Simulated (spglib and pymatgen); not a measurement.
The cell below is in an arbitrary setting: basis, origin, orientation and order of atoms are not standard.

```yaml
crystal:
  lattice:
    - [0.00000, 0.00000, -8.13975]
    - [0.00000, 8.13534, 8.13975]
    - [9.24554, -4.06767, 8.13975]
  atoms:
    - { symbol: Os, position: [0.14754, 0.21622, 0.28075] }
    - { symbol: Os, position: [0.14194, 0.67532, 0.94375] }
    - { symbol: Os, position: [0.13654, 0.37922, 0.60675] }
    - { symbol: Os, position: [0.14214, 0.42012, 0.94375] }
    - { symbol: Os, position: [0.88674, 0.92012, 0.94375] }
    - { symbol: Os, position: [0.39734, 0.17532, 0.94375] }
    - { symbol: Os, position: [0.13654, 0.87922, 0.60675] }
    - { symbol: Os, position: [0.14754, 0.71622, 0.28075] }
    - { symbol: Si, position: [0.71604, 0.89162, 0.17835] }
    - { symbol: Si, position: [0.80944, 0.38132, 0.94375] }
    - { symbol: Si, position: [0.27184, 0.43842, 0.17835] }
    - { symbol: Si, position: [0.01414, 0.42762, 0.70935] }
    - { symbol: Si, position: [0.01224, 0.65702, 0.70915] }
    - { symbol: Si, position: [0.56094, 0.92762, 0.70935] }
    - { symbol: Si, position: [0.02124, 0.15702, 0.70915] }
    - { symbol: Si, position: [0.56804, 0.20382, 0.70915] }
    - { symbol: Si, position: [0.75794, 0.25302, 0.35435] }
    - { symbol: Si, position: [0.26414, 0.16202, 0.17815] }
    - { symbol: Si, position: [0.75794, 0.75302, 0.35435] }
    - { symbol: Si, position: [0.72314, 0.16782, 0.17815] }
    - { symbol: Si, position: [0.14184, 0.88132, 0.94375] }
    - { symbol: Si, position: [0.47464, 0.71412, 0.94375] }
    - { symbol: Si, position: [0.52614, 0.34242, 0.53315] }
    - { symbol: Si, position: [0.52614, 0.84242, 0.53315] }
    - { symbol: Si, position: [0.71734, 0.66202, 0.17815] }
    - { symbol: Si, position: [0.55904, 0.70382, 0.70915] }
    - { symbol: Si, position: [0.26994, 0.66782, 0.17815] }
    - { symbol: Si, position: [0.72504, 0.39162, 0.17835] }
    - { symbol: Si, position: [0.01994, 0.93342, 0.70935] }
    - { symbol: Si, position: [0.56674, 0.43342, 0.70935] }
    - { symbol: Si, position: [0.14224, 0.21412, 0.94375] }
    - { symbol: Si, position: [0.26284, 0.93842, 0.17835] }
    - { symbol: Y, position: [0.38974, 0.04542, 0.44375] }
    - { symbol: Y, position: [0.64204, 0.04772, 0.94375] }
    - { symbol: Y, position: [0.64204, 0.54772, 0.94375] }
    - { symbol: Y, position: [0.39434, 0.55002, 0.44375] }
    - { symbol: Y, position: [0.88974, 0.54542, 0.44375] }
    - { symbol: Y, position: [0.89434, 0.05002, 0.44375] }
```

**Question.** Reduce this cell to its standard setting and name the space group.

**Answer.** Orthorhombic, point group mmm, Pearson symbol oS76; the primitive cell holds 38 atoms. Sites, in one of the equivalent choices of origin:

Space group Cmce (No. 64); a = 18.491 Å, b = 8.135 Å, c = 8.140 Å, α = β = γ = 90.00°

```json
[
 {"atom": "Y", "site": "8e", "symmetry": ".2.", "x": "0.2500", "y": "0.2523", "z": "0.2500"},
 {"atom": "Y", "site": "4a", "symmetry": "2/m..", "x": "0.0000", "y": "0.0000", "z": "0.0000"},
 {"atom": "Si", "site": "8d", "symmetry": "2..", "x": "0.2947", "y": "0.0000", "z": "0.0000"},
 {"atom": "Si", "site": "8f", "symmetry": "m..", "x": "0.0000", "y": "0.3336", "z": "0.1662"},
 {"atom": "Si", "site": "16g", "symmetry": "1", "x": "0.3827", "y": "0.2266", "z": "0.0045"},
 {"atom": "Si", "site": "16g", "symmetry": "1", "x": "0.1172", "y": "0.0029", "z": "0.2734"},
 {"atom": "Os", "site": "8f", "symmetry": "m..", "x": "0.0000", "y": "0.1276", "z": "0.3723"},
 {"atom": "Os", "site": "8d", "symmetry": "2..", "x": "0.1685", "y": "0.0000", "z": "0.0000"}
]
```

Coordinates from mp-17532 of the Materials Project (computed, not measured). (spglib and pymatgen; tolerance 0.01 Å.)
